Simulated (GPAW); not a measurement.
# Work function of Hf2NCl2 MXene monolayer at several levels

How far do functional and basis move the work function of Hf2NCl2 MXene monolayer?

Method: GPAW, PAW setups; layer in a repeated cell with vacuum, relaxation of atoms and in-plane cell, in the first sound run; inputs show where later runs differ, in GPAW 26.7.0.

**1. Starting point**

The cell holds 5 atoms: 2 Cl, 2 Hf and 1 N. Cell: a = 3.217 Å, b = 3.217 Å, c = 22.163 Å, α = 90.0°, β = 90.0°, γ = 120.0°. Vacuum lies along c.

**2. Relaxing the atoms**

Forces are removed first; all later runs use this geometry.

run.py

```python
import json
import numpy as np
from ase import Atoms
from ase.filters import FrechetCellFilter
from ase.optimize import BFGS
from gpaw import GPAW, PW

slab = Atoms(
    ['Cl', 'Hf', 'N', 'Hf', 'Cl'],
    positions=[
        [-0.00000, 1.85762, 8.00000],
        [1.60875, 0.92881, 9.81198],
        [0.00000, 0.00000, 11.08152],
        [-0.00000, 1.85762, 12.35106],
        [1.60875, 0.92881, 14.16303]],
    cell=[[3.2175, 0.0, 0.0], [-1.60875, 2.78644, 0.0], [0.0, 0.0, 22.163]],
    pbc=[True, True, True])

slab.calc = GPAW(mode=PW(600), xc='PBE', kpts={'size': (12, 12, 1), 'gamma': True},
                 occupations={'name': 'fermi-dirac', 'width': 0.05}, nbands='160%',
                 convergence={'density': 1e-05}, maxiter=200,
                 symmetry={'tolerance': 1e-3}, txt='slab.txt')
result = {}
# The in-plane cell is free; stress needs a cell that repeats along all three vectors
path = []
opt = BFGS(FrechetCellFilter(slab, mask=[1, 1, 0, 0, 0, 1]), maxstep=0.2)
opt.attach(lambda: path.append((slab.get_potential_energy(), slab.positions.tolist(), slab.get_forces().tolist())))
result['relaxed'] = bool(opt.run(fmax=0.02, steps=45))
result['path'] = path
result['cell'] = slab.cell.tolist()
print('in-plane lattice', slab.cell.cellpar().round(4)[[0, 1, 5]])
energy = slab.get_potential_energy()
fermi = slab.calc.get_fermi_level()
v = slab.calc.get_electrostatic_potential().mean((0, 1)) - fermi
n = slab.calc.get_pseudo_density().mean((0, 1))
L = slab.cell[2, 2]
z = np.arange(len(v)) * L / len(v)
low, high = slab.positions[:, 2].min(), slab.positions[:, 2].max()
below, above = np.interp([low - 5.8, high + 5.8], z, v)
slopes = [np.interp(x, z, np.gradient(v, z)) for x in (low - 5.8, high + 5.8)]
eps = np.array([[slab.calc.get_eigenvalues(k, s) for k in range(len(slab.calc.get_ibz_k_points()))]
                for s in range(slab.calc.get_number_of_spins())]) - fermi
top, bottom = eps[eps < 0].max(), eps[eps > 0].min()
dipole = slab.get_dipole_moment()[2]
print(f'energy {energy:.4f} eV, Fermi level {fermi:.4f} eV, dipole {dipole:.5f} e A')
print(f'potential 5.8 A off the faces, from the Fermi level: lower {below:.4f} eV, upper {above:.4f} eV')
print(f'slope of the potential there: lower {slopes[0]:.5f}, upper {slopes[1]:.5f} eV/A')
print(f'nearest levels on the mesh: {top:.4f} and {bottom:.4f} eV')
print('magnetic moment', round(slab.get_magnetic_moment(), 3))
result.update(energy=energy, fermi=fermi, dipole=dipole, below=below, above=above, slopes=slopes, edges=[top, bottom],
              z=z.tolist(), v=v.tolist(), n=n.tolist(), positions=slab.positions.tolist(),
              forces=slab.get_forces(apply_constraint=False).tolist(), moments=slab.get_magnetic_moments().tolist())
json.dump(result, open('result.json', 'w'))
```

Launch:

```
OMP_NUM_THREADS=1 OPENBLAS_NUM_THREADS=1 python run.py
```

Output:

```text
Step          Energy          fmax
BFGS:    0      -34.444795        1.226173
BFGS:    1      -34.496570        0.674834
BFGS:    2      -34.547338        0.506334
BFGS:    3      -34.566587        0.420224
BFGS:    4      -34.626106        0.468169
BFGS:    5      -34.655878        0.430317
BFGS:    6      -34.678427        0.349880
BFGS:    7      -34.704591        0.492152
BFGS:    8      -34.767987        0.642223
BFGS:    9      -34.764027        0.632596
BFGS:   10      -34.775528        0.362368
BFGS:   11      -34.779852        0.030577
BFGS:   12      -34.779932        0.013252
in-plane lattice [  3.3811   3.3811 120.    ]
energy -34.7721 eV, Fermi level 1.7353 eV, dipole 0.00045 e A
potential 5.8 A off the faces, from the Fermi level: lower 3.4330 eV, upper 3.4306 eV
slope of the potential there: lower 0.00028, upper 0.00073 eV/A
nearest levels on the mesh: -0.0131 and 0.1750 eV
magnetic moment 0.0
```

Elapsed: 19 min, on 1 thread of Arm Neoverse V1, shared host; peak memory 0.49 GiB.

This step gave:

| Item | Value |
| --- | --- |
| dipole along the normal | 4.51e-4 e·Å |
| levels nearest the Fermi level on the mesh | -0.01305, 0.1750 eV from the Fermi level |

The electrostatic potential energy of an electron (without an applied field's), less the Fermi level, planar mean oscillates, so the rows of the table below give means over windows of 1.76 Å about each position, cut where the curve ends. Its maxima inside the range that stand out by 2 % of the span (Å: eV): 9.0: -5.00, 10.7: -10.4, 11.4: -10.4, 13.2: -5.01. Its minima: 8.2: -18.1, 9.9: -21.3, 11.1: -14.1, 12.2: -21.3, 14.0: -18.1.

Table of electrostatic potential energy of an electron (without an applied field's), less the Fermi level, planar mean by z; means over each step:

z (Å), electrostatic potential energy of an electron (without an applied field's), less the Fermi level, planar mean (eV) and a bar from the least value:
```
     0.88        3.4 ##############################
     2.64        3.4 ##############################
     4.40        3.4 ##############################
     6.16        3.3 ##############################
     7.92       -7.6 ###########
     9.68      -13.5 #
    11.44      -14.1 
    13.20      -11.5 #####
    14.96       -1.1 ######################
    16.72        3.4 ##############################
    18.48        3.4 ##############################
    20.24        3.4 ##############################
    22.00        3.4 ##############################
```

The pseudo valence density, planar mean oscillates, so the rows of the table below give means over windows of 1.58 Å about each position, cut where the curve ends. Its maxima inside the range that stand out by 2 % of the span (Å: e/Å³): 8.4: 0.511, 10.0: 1.07, 11.1: 0.695, 12.1: 1.07, 13.7: 0.511. Its minima: 9.1: 0.317, 10.6: 0.637, 11.6: 0.637, 13.0: 0.317.

Table of pseudo valence density, planar mean by z; means over each step:

```
z (Å)  pseudo valence density, planar mean (e/Å³)
 3.95                                      5.8e-6
 5.53                                      9.5e-4
 7.11                                       0.146
 8.69                                       0.427
10.27                                       0.790
11.85                                       0.793
13.43                                       0.431
15.01                                       0.159
16.59                                     0.00112
18.17                                      6.7e-6
```

The relaxation lowered the energy of the cell by 0.334 eV (energies extrapolated to zero smearing; the optimiser's log prints free energies). The largest force left on a free atom is 0.013 eV/Å.

**3. The slab's potential**

The work function is the vacuum plateau of the electrostatic potential less the Fermi level; a dipole layer lets the two faces have plateaus of their own.

This step: GPAW, PAW setups; slab in vacuum (GPAW 26.7.0).

The cell differs from the one that the last finished run ended in (c 22.163 → 21.790 Å).

Changes to run.py since step 2:

```diff
@@ -3,4 +3,2 @@
 from ase import Atoms
-from ase.filters import FrechetCellFilter
-from ase.optimize import BFGS
 from gpaw import GPAW, PW
@@ -10,23 +8,16 @@
     positions=[
-        [-0.00000, 1.85762, 8.00000],
-        [1.60875, 0.92881, 9.81198],
-        [0.00000, 0.00000, 11.08152],
-        [-0.00000, 1.85762, 12.35106],
-        [1.60875, 0.92881, 14.16303]],
-    cell=[[3.2175, 0.0, 0.0], [-1.60875, 2.78644, 0.0], [0.0, 0.0, 22.163]],
-    pbc=[True, True, True])
+        [0.00000, 1.95208, 8.00000],
+        [1.69056, 0.97604, 9.77765],
+        [0.00000, -0.00000, 10.89502],
+        [0.00000, 1.95208, 12.01240],
+        [1.69056, 0.97604, 13.79004]],
+    cell=[[3.38111, 0.0, 0.0], [-1.69056, 2.92813, 0.0], [0.0, 0.0, 21.79]],
+    pbc=[True, True, False])
 
-slab.calc = GPAW(mode=PW(600), xc='PBE', kpts={'size': (12, 12, 1), 'gamma': True},
+slab.calc = GPAW(mode=PW(500), xc='PBE', kpts={'size': (12, 12, 1), 'gamma': True},
                  occupations={'name': 'fermi-dirac', 'width': 0.05}, nbands='160%',
                  convergence={'density': 1e-05}, maxiter=200,
+                 poissonsolver={'dipolelayer': 'xy'},
                  symmetry={'tolerance': 1e-3}, txt='slab.txt')
 result = {}
-# The in-plane cell is free; stress needs a cell that repeats along all three vectors
-path = []
-opt = BFGS(FrechetCellFilter(slab, mask=[1, 1, 0, 0, 0, 1]), maxstep=0.2)
-opt.attach(lambda: path.append((slab.get_potential_energy(), slab.positions.tolist(), slab.get_forces().tolist())))
-result['relaxed'] = bool(opt.run(fmax=0.02, steps=45))
-result['path'] = path
-result['cell'] = slab.cell.tolist()
-print('in-plane lattice', slab.cell.cellpar().round(4)[[0, 1, 5]])
 energy = slab.get_potential_energy()
```

Output:

```text
energy -34.3270 eV, Fermi level 1.8231 eV, dipole 0.00060 e A
potential 5.8 A off the faces, from the Fermi level: lower 3.4417 eV, upper 3.4278 eV
slope of the potential there: lower -0.00033, upper 0.00034 eV/A
nearest levels on the mesh: -0.0130 and 0.1758 eV
magnetic moment 0.0
```

It took 1.7 min on 1 thread; peak memory 0.28 GiB.

This step gave:

```
dipole along the normal                    : 5.96e-4 e·Å
levels nearest the Fermi level on the mesh : -0.01300, 0.1758 eV from the Fermi level
upper work function                        : 3.428 eV
lower work function                        : 3.442 eV
```

The electrostatic potential energy of an electron (without an applied field's), less the Fermi level, planar mean oscillates, so the rows of the table below give means over windows of 1.82 Å about each position, cut where the curve ends. Its maxima inside the range that stand out by 2 % of the span (Å: eV): 8.7: -5.01, 10.5: -10.4, 11.3: -10.4, 13.1: -5.02. Its minima: 8.0: -18.1, 9.8: -21.3, 10.9: -14.2, 12.0: -21.3, 13.8: -18.1.

Table of electrostatic potential energy of an electron (without an applied field's), less the Fermi level, planar mean by z; means over each step:

```
z (Å)  electrostatic potential energy of an electron (without an applied field's), less the Fermi level, planar mean (eV)
 0.91                                                                                                                3.44
 2.73                                                                                                                3.44
 4.55                                                                                                                3.44
 6.37                                                                                                                2.81
 8.19                                                                                                               -9.20
10.01                                                                                                               -15.0
11.83                                                                                                               -14.8
13.65                                                                                                               -9.00
15.47                                                                                                                2.89
17.29                                                                                                                3.43
19.11                                                                                                                3.43
20.93                                                                                                                3.43
```

The pseudo valence density, planar mean oscillates, so the rows of the table below give means over windows of 1.45 Å about each position, cut where the curve ends. Its maxima inside the range that stand out by 2 % of the span (Å: e/Å³): 8.4: 0.506, 9.8: 1.08, 10.9: 0.692, 12.0: 1.08, 13.4: 0.506. Its minima: 8.9: 0.314, 10.4: 0.641, 11.4: 0.641, 12.9: 0.314.

Table of pseudo valence density, planar mean by z; means over each step:

z (Å), pseudo valence density, planar mean (e/Å³) and a bar:
```
     3.62       0.00 
     5.07       0.00 
     6.52       0.05 ##
     7.97       0.43 ###################
     9.42       0.67 #############################
    10.87       0.68 ##############################
    12.32       0.69 ##############################
    13.77       0.43 ###################
    15.22       0.05 ##
    16.67       0.00 
    18.12       0.00
```

The potential is flat to 3.4e-4 eV/Å where it is read, so the vacuum is wide enough.

**4. Self-consistent run: xc = "LDA"**

The same geometry under LDA, to see how far the functional moves the levels against the vacuum.

Changes to run.py since step 3:

```diff
@@ -16,3 +16,3 @@
 
-slab.calc = GPAW(mode=PW(500), xc='PBE', kpts={'size': (12, 12, 1), 'gamma': True},
+slab.calc = GPAW(mode=PW(500), xc='LDA', kpts={'size': (12, 12, 1), 'gamma': True},
                  occupations={'name': 'fermi-dirac', 'width': 0.05}, nbands='160%',
```

Output:

```text
energy -38.4557 eV, Fermi level 1.4877 eV, dipole 0.00060 e A
potential 5.8 A off the faces, from the Fermi level: lower 3.7574 eV, upper 3.7435 eV
slope of the potential there: lower -0.00034, upper 0.00035 eV/A
nearest levels on the mesh: -0.0162 and 0.1802 eV
magnetic moment 0.0
```

Run time: 99 s. Hardware: 1 thread; peak memory 0.27 GiB.

This step gave:

```
dipole along the normal                    : 5.98e-4 e·Å
levels nearest the Fermi level on the mesh : -0.01623, 0.1802 eV from the Fermi level
upper work function                        : 3.744 eV
lower work function                        : 3.757 eV
```

The electrostatic potential energy of an electron (without an applied field's), less the Fermi level, planar mean by z:

z (Å), electrostatic potential energy of an electron (without an applied field's), less the Fermi level, planar mean (eV) and a bar from the least value:
```
      0.0        3.8 ##############################
      0.5        3.8 ##############################
      1.0        3.8 ##############################
      1.5        3.8 ##############################
      2.0        3.8 ##############################
      2.5        3.8 ##############################
      3.0        3.8 ##############################
      3.5        3.8 ##############################
      4.0        3.8 ##############################
      4.5        3.8 ##############################
      5.0        3.8 ##############################
      5.5        3.7 ##############################
      6.0        3.7 ##############################
      6.5        3.5 ##############################
      7.0        2.2 ############################
      7.5       -4.3 ####################
      8.0      -17.7 ####
      8.5       -6.8 #################
      9.0       -6.3 ##################
      9.5      -17.3 ####
     10.0      -18.5 ###
     10.5      -10.1 #############
     11.0      -13.0 ##########
     11.5      -12.2 ###########
     12.0      -20.9 
     12.5      -12.1 ###########
     13.0       -4.6 ####################
     13.5      -12.0 ###########
     14.0      -13.5 #########
     14.5       -0.4 #########################
     15.0        3.0 #############################
     15.5        3.6 ##############################
     16.0        3.7 ##############################
     16.5        3.7 ##############################
     17.0        3.7 ##############################
     17.5        3.7 ##############################
     18.0        3.7 ##############################
     18.5        3.7 ##############################
     19.0        3.7 ##############################
     19.5        3.7 ##############################
     20.0        3.7 ##############################
     20.5        3.7 ##############################
     21.0        3.7 ##############################
     21.5        3.7 ##############################
```

The pseudo valence density, planar mean oscillates, so the rows of the table below give means over windows of 1.45 Å about each position, cut where the curve ends. Its maxima inside the range that stand out by 2 % of the span (Å: e/Å³): 8.4: 0.504, 9.8: 1.08, 10.9: 0.692, 12.0: 1.08, 13.4: 0.504. Its minima: 8.9: 0.315, 10.4: 0.641, 11.4: 0.641, 12.9: 0.315.

The pseudo valence density, planar mean by z; means over each step:

```
z (Å)  pseudo valence density, planar mean (e/Å³)
 3.62                                      3.2e-6
 5.07                                      3.3e-4
 6.52                                      0.0467
 7.97                                       0.426
 9.42                                       0.676
10.87                                       0.676
12.32                                       0.687
13.77                                       0.429
15.22                                      0.0534
16.67                                      3.9e-4
18.12                                      3.7e-6
```

Force by atom:

```
atom  x (eV/Å)  y (eV/Å)  z (eV/Å)   size
 Cl1     0.000     0.000     0.611  0.611
 Hf2     0.000     0.000     0.294  0.294
  N3     0.000     0.000     0.000  0.000
 Hf4     0.000     0.000    -0.294  0.294
 Cl5     0.000     0.000    -0.611  0.611
```

The upper face's work function is 3.744 eV, against 3.428 eV in the first plane-wave PBE run at this geometry.

**5. OptPBE vdW: xc = "optPBE-vdW"**

The same geometry under optPBE-vdW, to see how far the functional moves the levels against the vacuum (the van der Waals functionals take revPBE setups).

Changes to run.py since step 4:

```diff
@@ -16,3 +16,3 @@
 
-slab.calc = GPAW(mode=PW(500), xc='LDA', kpts={'size': (12, 12, 1), 'gamma': True},
+slab.calc = GPAW(mode=PW(500), xc='optPBE-vdW', kpts={'size': (12, 12, 1), 'gamma': True},
                  occupations={'name': 'fermi-dirac', 'width': 0.05}, nbands='160%',
```

Output:

```text
energy -81.6916 eV, Fermi level 1.6677 eV, dipole 0.00060 e A
potential 5.8 A off the faces, from the Fermi level: lower 3.6700 eV, upper 3.6561 eV
slope of the potential there: lower -0.00034, upper 0.00035 eV/A
nearest levels on the mesh: -0.0116 and 0.1747 eV
magnetic moment 0.0
```

Run time: 2 min. Hardware: 1 thread; peak memory 0.48 GiB.

Numbers from this step:

| Quantity | Value |
| --- | --- |
| dipole along the normal | 5.95e-4 e·Å |
| levels nearest the Fermi level on the mesh | -0.01157, 0.1747 eV from the Fermi level |
| upper work function | 3.656 eV |
| lower work function | 3.670 eV |

The electrostatic potential energy of an electron (without an applied field's), less the Fermi level, planar mean oscillates, so the rows of the table below give means over windows of 1.82 Å about each position, cut where the curve ends. Its maxima inside the range that stand out by 2 % of the span (Å: eV): 8.7: -5.01, 10.5: -10.3, 11.3: -10.3, 13.1: -5.02. Its minima: 8.0: -18.0, 9.8: -21.3, 10.9: -14.1, 12.0: -21.3, 13.8: -18.0.

Table of electrostatic potential energy of an electron (without an applied field's), less the Fermi level, planar mean by z; means over each step:

z (Å), electrostatic potential energy of an electron (without an applied field's), less the Fermi level, planar mean (eV) and a bar from the least value:
```
     0.91        3.7 ##############################
     2.73        3.7 ##############################
     4.55        3.7 ##############################
     6.37        3.0 #############################
     8.19       -9.2 #########
    10.01      -15.0 
    11.83      -14.8 
    13.65       -8.9 ##########
    15.47        3.1 #############################
    17.29        3.7 ##############################
    19.11        3.7 ##############################
    20.93        3.7 ##############################
```

The upper face's work function is 3.656 eV, against 3.428 eV in the first plane-wave PBE run at this geometry.

[end of part 1 of 2]

[Logs are printed without paths, hosts, clocks, repeated set-up lines and the standing remarks that a program may print on its own settings, such as how far it seeks lower states.]

[Hosts, paths, dates, database ids (printed as entryN), source tags and the programs' standing remarks are cut or masked in the printed files.]
